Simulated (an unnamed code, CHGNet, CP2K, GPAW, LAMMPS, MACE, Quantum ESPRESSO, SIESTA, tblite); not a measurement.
# SIESTA on glassy 63SiO2-9CaO-11ZnO-11SrO-6Sc2O3 (mol %) (98 atoms): settings against a plane-wave reference, part 2 of 2

Wanted: SIESTA inputs and outputs for glassy 63SiO2-9CaO-11ZnO-11SrO-6Sc2O3 (mol %) (98 atoms), checked against a plane-wave reference.

Program: SIESTA 5.4.2; the method stands at each step. Banners, paths, timers and routine set-up lines are dropped from the logs unmarked, and long logs keep their key lines alone; longer cuts are marked. The potentials were converted by us to PSML.

So far. Step 3 (PBE, SZ, shift 0.02 Ry, mesh 500 Ry): Against the first run (23 %), the force difference from the reference is 124 % (25 SCF steps against 16). Step 4 (PBE, DZ, shift 0.01 Ry, mesh 500 Ry): Against the first run (23 %), the force difference from the reference is 111 %, with 834 basis functions against 1294: the smaller basis costs accuracy.

**5. PBE, DZP, shift 0.01 Ry, mesh 200 Ry**

Method: Kohn-Sham DFT, PBE, PseudoDojo 0.4.1 norm-conserving pseudopotentials (converted to PSML), numerical atomic orbitals (DZP), diagonalisation.

File input.fdf:

```
SystemLabel cell
NumberOfAtoms 98
NumberOfSpecies 6
%block ChemicalSpeciesLabel
  1 14 Si
  2 20 Ca
  3 30 Zn
  4 38 Sr
  5 21 Sc
  6 8 O
%endblock ChemicalSpeciesLabel
LatticeConstant 1.0 Ang
%block LatticeVectors
  11.02476 0.00000 0.00000
  0.00000 11.02476 0.00000
  0.00000 0.00000 11.02476
%endblock LatticeVectors
PAO.BasisSize DZP
PAO.EnergyShift 0.01 Ry
XC.Functional GGA
XC.Authors PBE
MeshCutoff 200 Ry
%block kgrid_Monkhorst_Pack
  1 0 0 0.0
  0 1 0 0.0
  0 0 1 0.0
%endblock kgrid_Monkhorst_Pack
SolutionMethod diagon
OccupationFunction FD
ElectronicTemperature 580 K
SCF.Mixer.Method Pulay
SCF.Mixer.Weight 0.15
SCF.Mixer.History 8
SCF.Mix Hamiltonian
MaxSCFIterations 300
SCF.DM.Tolerance 1e-04
SCF.H.Tolerance 1.0e-3 eV
WriteForces T
Write.HirshfeldPop T
Write.VoronoiPop T
Write.DM F
Write.H F
XML.Write F
AtomicCoordinatesFormat Fractional
%block AtomicCoordinatesAndAtomicSpecies
[... 98 atom lines left out: the same atoms as in the first run ...]
%endblock AtomicCoordinatesAndAtomicSpecies
```

Run with:

```console
OMP_NUM_THREADS=1 mpirun -np 2 siesta < input.fdf > output.txt
```

The program printed:

```text
Version         : 5.4.2
reinit: System Name:
reinit: System Label: cell
initatom: Reading input for the pseudopotentials and atomic orbitals ----------
Species number:   1 Atomic number:   14 Label: Si
Species number:   2 Atomic number:   20 Label: Ca
Species number:   3 Atomic number:   30 Label: Zn
Species number:   4 Atomic number:   38 Label: Sr
Species number:   5 Atomic number:   21 Label: Sc
Species number:   6 Atomic number:    8 Label: O
Ground state valence configuration (from tables):   3s02  3p02  3d00  4f00
[... lines left out ...]
SCF Convergence by DM+H criterion
[... lines left out ...]
SCF cycle converged after 16 iterations
[... lines left out ...]
   Max    3.157606
[... lines left out ...]
   Max    3.157606    constrained
Stress tensor Voigt[x,y,z,yz,xz,xy] (kbar):      -70.04      -58.01      -67.02       -3.25       -2.78       -9.92
[... lines left out ...]
siesta: FreeEng =    -64959.153210
[... lines left out ...]
siesta:         Fermi =      -4.525694
[... lines left out ...]
siesta:          65.02375869         63.46304024  kBar
[... lines left out ...]
     2     0.364036    3.635964  Si
     3     0.410509    3.589491  Si
[...]
23     0.479094    9.520906  Ca
    24     0.498265    9.501735  Ca
    25     0.398937    9.601063  Ca
    26     0.848873   19.151127  Zn
    27     0.892487   19.107513  Zn
    28     0.894174   19.105826  Zn
[...]
30     0.558134    9.441866  Sr
    31     0.475001    9.524999  Sr
    32     0.540662    9.459338  Sr
[...]
34     0.410000   10.590000  Sc
    35     0.453216   10.546784  Sc
    36     0.427559   10.572441  Sc
[...]
38    -0.206932    6.206932  O
    39    -0.409372    6.409372  O
    40    -0.227811    6.227811  O
[...]
--------------------
 Total     0.000001
Voronoi Atomic Populations:
Atom #   charge [q] valence [e]  Species
[...]
21     0.512564    3.487436  Si
    22     0.467801    3.532199  Si
    23     0.427099    9.572901  Ca
    24     0.426629    9.573371  Ca
    25     0.376862    9.623138  Ca
[...]
28     1.009325   18.990675  Zn
    29     0.988277   19.011723  Zn
[...]
32     0.455784    9.544216  Sr
    33     0.497422    9.502578  Sr
[...]
36     0.443604   10.556396  Sc
    37     0.461868   10.538132  Sc
[...]
97    -0.520040    6.520040  O
    98    -0.457255    6.457255  O
--------------------
 Total     0.000004
```

Compared with the plane-wave run:

- r.m.s. force component: 1.118 eV/Å
- r.m.s. difference of force components: 227.4 meV/Å
- longest difference of force vectors: 764.3 meV/Å
- force difference over r.m.s. force: 23.59 %
- slope of forces against the reference's: 1.145
- correlation of force components: 0.987
- gap (highest filled to lowest empty level): 2.397 eV
- gap difference: -0.3812 eV
- pressure: 6.502 GPa
- pressure difference: 1.656 GPa
- energy less the same-level run's: 2.286 meV/atom
- r.m.s. force difference from the same-level run: 9.536 meV/Å

Against the first run (23 %), the force difference from the reference is 24 %: the change moves forces by 9.5 meV/Å r.m.s., so most of the difference comes from elsewhere.

**6. All runs compared**

Differences are against the plane-wave reference, forces as r.m.s. over components; share is that over the reference's r.m.s. force, slope the least-squares factor from reference forces to these. Total energies of different programs have different zeros and aren't compared.

| run | Δ force, r.m.s. (meV/Å) | share (%) | slope | Δ pressure (GPa) | Δ gap (eV) |
| --- | --- | --- | --- | --- | --- |
| reference | - | - | - | - | - |
| SIESTA PBE, DZP, shift 0.01 Ry, mesh 500 Ry | 226 | 23.5 | 1.143 | 1.68 | -0.382 |
| SIESTA PBE, SZ, shift 0.02 Ry, mesh 500 Ry (coarse) | 1195 | 124 | 1.910 | 4.49 | -0.925 |
| SIESTA PBE, DZ, shift 0.01 Ry, mesh 500 Ry (coarse) | 1069 | 111 | 1.826 | 9.73 | -0.148 |
| SIESTA PBE, DZP, shift 0.01 Ry, mesh 200 Ry | 227 | 23.6 | 1.145 | 1.66 | -0.381 |

Rows marked coarse were listed beforehand as settings not expected to be converged; some can still land near the reference.

Within one program, basis, potentials and functional, energies share a zero. Each run against its twin at the usual cutoff or grid and solver:

| run | twin | Δ energy (meV/atom) | Δ force, r.m.s. (meV/Å) |
| --- | --- | --- | --- |
| SIESTA PBE, DZP, shift 0.01 Ry, mesh 200 Ry | DZP, shift 0.01 Ry, mesh 500 Ry | 2.29 | 9.54 |

Further runs of this program without a result: SIESTA PBE, SZ, shift 0.02 Ry, mesh 500 Ry, order-N, radius 3.5 Å, eta -1.45 eV (stopped at the start); SIESTA PBE, SZ, shift 0.02 Ry, mesh 500 Ry, order-N, radius 5.5 Å, eta -1.45 eV (stopped at the start); SIESTA PBE, SZ, shift 0.02 Ry, mesh 500 Ry, orbital minimisation (ended with an error or stopped unconverged).

**7. Results**

```
nearest in forces : SIESTA PBE, DZP, shift 0.01 Ry, mesh 500 Ry, 23 %
```

What this shows: The PBE runs in local orbitals, coarse settings apart, differ by 23 % (SIESTA PBE, DZP, shift 0.01 Ry, mesh 500 Ry) to 24 % (SIESTA PBE, DZP, shift 0.01 Ry, mesh 200 Ry); basis, grid and potentials can all enter. Runs with settings chosen to be coarse differ by 111 % (SIESTA PBE, DZ, shift 0.01 Ry, mesh 500 Ry) to 124 % (SIESTA PBE, SZ, shift 0.02 Ry, mesh 500 Ry), their programs' other errors included. Of the electronic-structure runs, SIESTA PBE, DZP, shift 0.01 Ry, mesh 500 Ry is among the nearest, at 23 %; its pressure misses by +1.7 GPa. SIESTA PBE, DZP, shift 0.01 Ry, mesh 200 Ry stiffens the forces by a factor of 1.14 while following their directions (correlation 0.987); the slopes of the 4 SIESTA runs lie between 1.14 and 1.91. At the same functional, gaps differ from the reference's 2.78 eV by between -0.93 and -0.15 eV. In pressure, SIESTA PBE, DZ, shift 0.01 Ry, mesh 500 Ry misses by +9.7 GPa, at the same functional. The reference's pressure holds the uncorrected Pulay stress of its 60 Ry basis, so small pressure differences, and their order, may be the reference's own error. The quench rate of 25 K/ps is many orders above laboratory rates, so the cell is likely richer in defects and strain than a real sample. The network of bonds at the start is that of the classical potential that made the cell, and needn't be the one that DFT or experiment would give. The reference's pressure of 4.8 GPa belongs to a cell and atoms that aren't relaxed at this level. The electronic-structure runs sample only Γ, in a cell whose shortest periodic width is 11 Å.

[Also dropped from logs without a mark: logging warnings of Python, and SIESTA's first energy breakdown and zero terms.]

[Logs are printed without paths, hosts, clocks, repeated set-up lines and the standing remarks that a program may print on its own settings, such as how far it seeks lower states.]

[Hosts, paths, dates, database ids (printed as entryN), source tags and the programs' standing remarks are cut or masked in the printed files.]

[This study's Quantum ESPRESSO runs used version 7.5.]
